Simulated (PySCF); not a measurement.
Gas-phase reaction: 2 GeF2 + 3 Cl ⇌ GeF4 + GeCl3

Energies from PySCF (xtb for GFN2), thermal terms from the rigid-rotor harmonic-oscillator model, ideal gas at 1 bar. † marks an energy on the PBE0/def2-TZVP geometry and frequencies; other levels use their own. MP2 freezes the core. 6-31G* has spherical d functions here. Open shells (unrestricted): Cl (multiplicity 2, electronic degeneracy 6), GeCl3 (multiplicity 2); the rest are closed-shell singlets. GFN2 has no spin-polarisation term. Spin-orbit splitting is ignored; it lowers the true energy and changes the entropy of Cl. B3LYP is the form with VWN-RPA correlation. Ge: all electrons, no relativistic terms. GeCl3: computed as isolated molecules; such fragments, hydroxides, amides, oligomers or adducts are transient or little studied in the gas. MP2 isn't extrapolated to the basis-set limit; its ΔH°(298 K) is -757.9 kJ in def2-SVP and -825.3 kJ in def2-TZVPP. The harmonic model lacks anharmonicity and excited electronic states, which grow with temperature; levels with a mode under 35 cm⁻¹ are left out.

| level | ΔE electronic, kJ | ΔH°(298 K), kJ | ΔS°(298 K), J/K | ΔG°(1600 K), kJ |
|---|---|---|---|---|
| B3LYP/6-31G* | -680 | -672 | -404 | -35 |
| B3LYP/def2-TZVP† | -694 | -685 | -408 | -41 |
| GFN2-xTB | -483 | -475 | -391 | 140 |
| MP2/def2-SVP† | -767 | -758 | -408 | -115 |
| MP2/def2-TZVPP† | -834 | -825 | -408 | -182 |
| PBE/def2-SVP | -778 | -770 | -402 | -137 |
| LDA/def2-TZVP† | -926 | -917 | -408 | -273 |
| ωB97M-V/def2-TZVP† | -766 | -757 | -408 | -113 |
| ωB97X-V/def2-TZVP† | -778 | -769 | -408 | -125 |
ΔH° is lowest at LDA/def2-TZVP† and highest at GFN2-xTB. No reference value is set beside these.
